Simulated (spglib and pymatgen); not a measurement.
## PrMn2O5: one structure

An unreduced description of a crystal follows.

```xyz
32
Lattice="7.5535 0.0000 0.0000 0.0000 0.0000 5.7329 7.5535 -8.6676 -5.7329" Properties=species:S:1:pos:R:3 pbc="T T T"
Mn     2.2815    -0.4427     3.3337
Mn    10.5147    -3.4872    -1.0123
Mn     6.7380    -1.7320    -1.0123
Mn     6.0582    -4.7765    -2.3992
Mn     9.1551    -6.0658    -1.0123
Mn     6.0582    -4.7765     0.3747
Mn     2.2815    -0.4427     0.3747
Mn    12.9318    -7.8210    -1.0123
O      9.8349    -4.7765    -2.2767
O      7.2353    -5.2148     1.8542
O      1.1268    -0.9777     4.7207
O     12.8784    -6.5611    -2.4322
O      3.0147    -2.2273     0.4077
O      6.0582    -0.4427     3.4562
O      3.4586    -0.0044     1.8542
O      6.7914    -2.9920     0.4077
O      9.1017    -7.3257    -2.4322
O      4.8811    -4.3382     1.8542
O      9.1017    -7.3257     0.4077
O      6.0582    -0.4427     0.2522
O     10.9895    -8.5753    -1.0123
O      4.9036    -4.2416    -1.0123
O      3.0147    -2.2273     3.3007
O      9.8349    -4.7765     0.2522
O     12.8784    -6.5611     0.4077
O      1.1043    -0.8811     1.8542
O      6.7914    -2.9920     3.3007
O      7.2128    -5.3115    -1.0123
Pr    10.9080    -6.2750    -3.8787
Pr     4.9851    -1.9412     1.8542
Pr     7.1312    -7.6118    -3.8787
Pr     8.7619    -3.2781     1.8542
```

Question: Find the space group, the conventional cell and the occupied Wyckoff positions.

Answer: Orthorhombic, point group mmm, Pearson symbol oP32; the primitive cell holds 32 atoms. Sites, in one of the equivalent choices of origin:

Space group Pbam (No. 55); a = 7.553 Å, b = 8.668 Å, c = 5.733 Å, α = β = γ = 90.00°

```
atom  site  symmetry       x       y       z
----  ----  --------  ------  ------  ------
Pr      4g       ..m  0.1421  0.1729  0.0000
Mn      4h       ..m  0.4100  0.3512  0.5000
Mn      4f       ..2  0.0000  0.5000  0.2581
O       8i         1  0.4029  0.2059  0.2523
O       4h       ..m  0.1529  0.4383  0.5000
O       4e       ..2  0.0000  0.0000  0.2794
O       4g       ..m  0.1558  0.4494  0.0000
```

Coordinates from mp-22802 of the Materials Project (computed, not measured). Analysis: spglib and pymatgen, 0.01 Å.
